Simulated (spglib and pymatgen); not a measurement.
```cif
data_Dy8Ge16Nb12
_chemical_formula_sum 'Dy8 Nb12 Ge16'
_space_group_name_H-M_alt 'Pnma'
_space_group_IT_number 62
_space_group_name_Hall '-P 2ac 2n'
_cell_length_a 6.99183
_cell_length_b 13.54261
_cell_length_c 7.17970
_cell_angle_alpha 90.000
_cell_angle_beta 90.000
_cell_angle_gamma 90.000
loop_
_atom_site_label
_atom_site_type_symbol
_atom_site_symmetry_multiplicity
_atom_site_Wyckoff_symbol
_atom_site_fract_x
_atom_site_fract_y
_atom_site_fract_z
_atom_site_occupancy
Dy1 Dy 8 d 0.00244 0.09552 0.82570 1
Nb1 Nb 4 c 0.16430 0.25000 0.48692 1
Nb2 Nb 8 d 0.34013 0.12665 0.17205 1
Ge1 Ge 4 c 0.19574 0.75000 0.36360 1
Ge2 Ge 4 c 0.04000 0.25000 0.12051 1
Ge3 Ge 8 d 0.17410 0.04135 0.46149 1
```

**Question.** Decompose the zone-centre vibrations into irreducible representations and say which are IR or Raman active.

**Answer.** Point group mmm, 36 atoms in the primitive cell, 108 modes. Γ = 15Ag + 12B1g + 15B2g + 12B3g + 12Au + 15B1u + 12B2u + 15B3u. Acoustic: B1u + B2u + B3u. IR active: 14B1u + 11B2u + 14B3u. Raman active: 15Ag + 12B1g + 15B2g + 12B3g. Silent: 12Au. (Labels as in phonopy's character tables, standard setting.)

The structure is the DFT-relaxed one (GGA, GGA+U or r2SCAN) of Materials Project entry mp-1204364. Analysis: spglib and pymatgen, 0.01 Å.
